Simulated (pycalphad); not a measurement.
CALPHAD calculation (pycalphad, COST 507 light-alloy database (1999)), 1 atm. The data set is of 1999 and partly superseded.

# Li-57.1Al (wt.%): equilibrium cooling sequence

| T (K) | phases above | phases below |
|---|---|---|
| 831.7 | liquid | ALLI + liquid |
| 793.6 | ALLI + liquid | AL2LI3 + liquid |
| 607.6 | AL2LI3 + liquid | AL4LI9 + liquid |
| 447.9 | AL4LI9 + liquid | AL4LI9 + bcc |

Changes were sought between steps of 40 K, so a narrower field can be missed.

Database names, with the compositions (at.%) that they take in these runs: ALLI: Li 55 Al 45; AL2LI3: Li 60 Al 40; AL4LI9: Li 69 Al 31.
